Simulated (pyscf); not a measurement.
Optimised with ωB97X-D3(BJ)/def2-SVP in PySCF.

**Question.** H₃C–Al(NH₂)–NH₂ (SMILES [CH3][Al]([NH2])[NH2]) + NH₃ (SMILES N) -> H₂N–Al(NH₂)–NH₂ (SMILES [NH2][Al]([NH2])[NH2]) + CH₄ (SMILES C)
Surface: singlet. Broken: Al–C, H–N. Formed: Al–N, C–H. Give ΔE‡ and ΔE from ωB97X-D3(BJ)/def2-TZVP, relative to the separated reactants.

**Answer.** ΔE‡ = 11.9 kcal/mol, ΔE = -19.7 kcal/mol. ωB97M-D3(BJ)/def2-TZVP gives 12.9 kcal/mol and -19.7 kcal/mol. Zero-point energy shifts the barrier by -1.0 kcal/mol. It is a four-centre exchange, with an imaginary mode of 1480i cm⁻¹. On the reactant side the descent ends in an adduct with a Al–N contact, 21.8 kcal/mol under the separated species and 33.8 kcal/mol under the saddle at ωB97X-D3(BJ)/def2-TZVP. What is counted as formed (Al–N) is already present as a longer contact in the reactant adduct; forming that adduct is a step of its own. At the saddle there is also a short Al–H contact that neither side keeps. One saddle was located; it need not be the lowest between these sides.
